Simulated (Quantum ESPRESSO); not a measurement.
Field gradients of Rb₂YTlCl₆ from the PAW reconstruction of the field gradient on a scalar-relativistic PBE ground state (a modified build of Quantum ESPRESSO, JTH datasets). The input of pw.x:

```
&CONTROL
  calculation = 'scf'
  prefix = 'x'
  pseudo_dir = './pseudo'
  outdir = './out'
  tprnfor = .true.
/
&SYSTEM
  ibrav = 0
  nat = 10
  ntyp = 4
  ecutwfc = 50
  ecutrho = 200
  occupations = 'fixed'
  nbnd = 46
/
&ELECTRONS
  conv_thr = 1e-11
/
ATOMIC_SPECIES
Rb 85.468 Rb.GGA_PBE-JTH.UPF
Y 88.906 Y.GGA_PBE-JTH.UPF
Tl 204.380 Tl.GGA_PBE-JTH.UPF
Cl 35.450 Cl.GGA_PBE-JTH.UPF
CELL_PARAMETERS angstrom
    0.000000000000     5.718345000000     5.718345000000
    5.718345000000     0.000000000000     5.718345000000
    5.718345000000     5.718345000000     0.000000000000
ATOMIC_POSITIONS crystal
Rb     0.750000000000     0.750000000000     0.750000000000
Rb     0.250000000000     0.250000000000     0.250000000000
Y      0.000000000000     0.000000000000     0.000000000000
Tl     0.500000000000     0.500000000000     0.500000000000
Cl     0.769160000000     0.230840000000     0.230840000000
Cl     0.230840000000     0.769160000000     0.769160000000
Cl     0.230840000000     0.769160000000     0.230840000000
Cl     0.769160000000     0.230840000000     0.769160000000
Cl     0.230840000000     0.230840000000     0.769160000000
Cl     0.769160000000     0.769160000000     0.230840000000
K_POINTS automatic
4 4 4 0 0 0
```
The geometry is a computed Materials Project entry, not a measured one. It is Rb2YTlCl6 in Fm-3m; whether this form has been observed was not checked. Stability against distortions was not tested. The run has no spin polarisation.

Vzz is the sum of three terms, each taken along its main axis: the smooth valence density, the ions (nucleus and frozen core) with the augmentation charges of all other spheres, and the all-electron minus smooth density in the atom's own sphere. The split hangs on the datasets.  Cores are frozen. Against all-electron runs on small test molecules, this scheme's |Vzz| missed by −3 to −9 % on Cl.

```csv
site,smooth valence density,ions and other spheres,own sphere,Vzz (a.u.)
"Cl (atoms 5, 6, 7, 8, 9, 10)",-0.190,0.218,[?],[?]
```

Question: Fill in the missing entries.

Answer: 
- Cl (atoms 5, 6, 7, 8, 9, 10), own sphere: 0.399
- Cl (atoms 5, 6, 7, 8, 9, 10), Vzz (a.u.): 0.426
